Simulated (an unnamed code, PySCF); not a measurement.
Dissociation curve of AlF, singlet. Each curve is given relative to its own lowest point near equilibrium.

```tsv
R / Å	A	B	C
1.33	3.474	3.745	3.745
1.41	1.782	2.002	2.002
1.51	0.611	0.755	0.755
1.58	0.203	0.292	0.292
1.62	0.078	0.136	0.136
1.66	0.014	0.043	0.043
1.70	0.000	0.000	0.000
1.75	0.040	0.005	0.005
1.82	0.178	0.096	0.096
1.93	0.521	0.370	0.370
2.06	1.034	0.808	0.808
2.25	1.845	1.521	1.521
2.50	2.857	2.423	2.423
2.71	3.602	3.083	3.083
3.00	4.414	3.834	3.834
3.31	4.599	4.453	4.453
3.64	4.671	4.931	4.949
4.09	4.711	5.355	5.426
4.49	4.727	5.583	5.716
4.95	4.737	5.730	5.942
5.87	4.745	5.870	6.181
6.63	4.747	5.915	6.268
```

Energies in eV.

Match the curves with the methods restricted PBE/cc-pVDZ run with the unnamed code; UHF/cc-pVDZ (PySCF 2.14.0); unrestricted PBE/cc-pVDZ run with the unnamed code.

A is UHF; B is UKS-PBE; C is RKS-PBE.

The restricted form behind RKS-PBE keeps the bonding electrons paired and can't separate into open-shell fragments. The unrestricted determinant behind UKS-PBE is spin-contaminated at 3.64 to 6.63 Å (<S²> up to 0.7, against 0.00 for a pure singlet). The unrestricted determinant behind UHF is spin-contaminated at 3.00 to 6.63 Å (<S²> up to 1.0, against 0.00 for a pure singlet).
